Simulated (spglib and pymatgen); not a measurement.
```
CELL_PARAMETERS angstrom
      5.81822     0.00000     0.00000
     -2.90911     5.03873     0.00000
      0.00000     0.00000     4.50083
ATOMIC_POSITIONS crystal
  Rb 0.00000 0.00000 0.00000
  Au 0.66667 0.33333 0.00000
  Au 0.33333 0.66667 0.00000
  Au 0.50000 0.00000 0.50000
  Au 0.50000 0.50000 0.50000
  Au 0.00000 0.50000 0.50000
```

Task: Compute the reciprocal basis b1, b2, b3 (a_i·b_j = 2π δ_ij).

Result: rows in 1/Å:
```
1.0799  0.6235  0.0000
0.0000  1.2470  0.0000
0.0000  0.0000  1.3960
```

Zone volume 1.880 Å⁻³.

Task: How many irreducible k-points remain of a Γ-centred 6×6×6 mesh, with time reversal?

Result: 28 of 216.

Structure: Materials Project mp-1209, relaxed with DFT. Analysis: spglib and pymatgen, 0.01 Å.
